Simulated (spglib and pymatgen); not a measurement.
Space group P2₁/c (No. 14); a = 7.0092 Å, b = 9.3055 Å, c = 9.1605 Å, α = 90.00°, β = 110.92°, γ = 90.00°

```csv
atom,site,symmetry,x,y,z
Na,4e,1,0.2638,0.7134,0.1824
Na,4e,1,0.2433,0.4307,0.4780
Na,4e,1,0.2218,0.0271,0.3888
B,4e,1,0.2248,0.3287,0.1822
P,4e,1,0.4467,0.4386,0.2317
P,4e,1,0.0027,0.7245,0.3647
```

Task: Compute the powder pattern for Cu Kα radiation (λ = 1.54184 Å).

Result: Simulated powder pattern, Cu Kα, λ = 1.54184 Å (kinematic, ideal powder, no thermal factors, no anomalous dispersion; the 30 strongest lines at most, above 1 %, up to 2θ = 90°):

```tsv
2θ (°)	d (Å)	I/Imax (%)	hkl
20.34	4.366	21	(-1 0 2)
20.76	4.278	30	(002)
23.46	3.793	100	(120)
27.20	3.279	16	(-2 1 1)
27.63	3.229	48	(121)
27.78	3.212	37	(-2 0 2)
28.72	3.109	13	(102)
29.42	3.036	58	(-2 1 2)
30.31	2.949	54	(112)
31.93	2.803	84	(130)
32.84	2.727	43	(013)
33.92	2.643	59	(-2 2 2)
34.70	2.585	78	(122)
34.90	2.571	36	(-2 1 3)
35.18	2.551	27	(131)
35.24	2.547	16	(-1 2 3)
35.50	2.529	25	(-1 3 2)
38.71	2.326	16	(040)
39.36	2.289	76	(-1 0 4)
40.17	2.245	25	(041)
40.30	2.238	32	(-3 1 2)
40.43	2.231	16	(-2 3 2)
41.43	2.180	30	(212)
43.82	2.066	32	(-3 2 2)
45.92	1.976	15	(-2 2 4)
45.93	1.976	24	(320)
49.31	1.848	37	(-1 4 3)
56.20	1.637	22	(400)
64.33	1.448	16	(-3 5 2)
65.14	1.432	15	(252)
```

The structure is the DFT-relaxed one (GGA, GGA+U or r2SCAN) of Materials Project entry mp-29370. Worked out with spglib and pymatgen to 0.01 Å.
